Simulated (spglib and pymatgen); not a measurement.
Total pair distribution g(r) of the ideal crystal, all pairs weighted alike, broadened by a Gaussian of σ = 0.08 Å:

```tsv
r (Å)	g(r)
1.1	0.00
1.2	0.01
1.3	0.24
1.4	0.96
1.5	0.80
1.6	0.14
1.7	0.01
1.8	0.00
1.9	0.04
2.0	0.57
2.1	1.88
2.2	1.29
2.3	0.19
2.4	0.13
2.5	0.84
2.6	2.50
2.7	2.41
2.8	0.62
2.9	0.80
3.0	2.43
3.1	2.07
3.2	0.62
3.3	0.53
3.4	0.46
3.5	0.19
3.6	0.85
3.7	2.42
3.8	2.03
3.9	0.66
4.0	0.67
4.1	0.45
4.2	0.42
4.3	1.30
4.4	1.16
4.5	0.84
4.6	0.78
4.7	0.68
4.8	1.71
4.9	1.53
5.0	0.61
5.1	0.42
5.2	0.55
5.3	1.43
5.4	1.33
5.5	0.94
5.6	0.53
5.7	0.50
5.8	0.82
5.9	1.49
6.0	1.56
```

Which structure gives this pair distribution?
A. LaNi2B2C, I4/mmm (No. 139), a = b = 3.7784 Å, c = 9.8184 Å, α = β = γ = 90.00°
B. La3Ni2B2N3, I4/mmm (No. 139), a = b = 3.7671 Å, c = 19.9319 Å, α = β = γ = 90.00°
C. LaNi2AsN, Cmcm (No. 63), a = 3.6999 Å, b = 11.3785 Å, c = 6.9154 Å, α = β = γ = 90.00°

B, La3Ni2B2N3, I4/mmm (No. 139), a = b = 3.7671 Å, c = 19.9319 Å, α = β = γ = 90.00°

Other candidates: LaNi2B2C, DFT-relaxed, Materials Project mp-568083; LaNi2AsN, DFT-relaxed, Materials Project mp-1078408.

Coordinates from mp-6114 of the Materials Project (computed, not measured). Worked out with spglib and pymatgen to 0.01 Å.
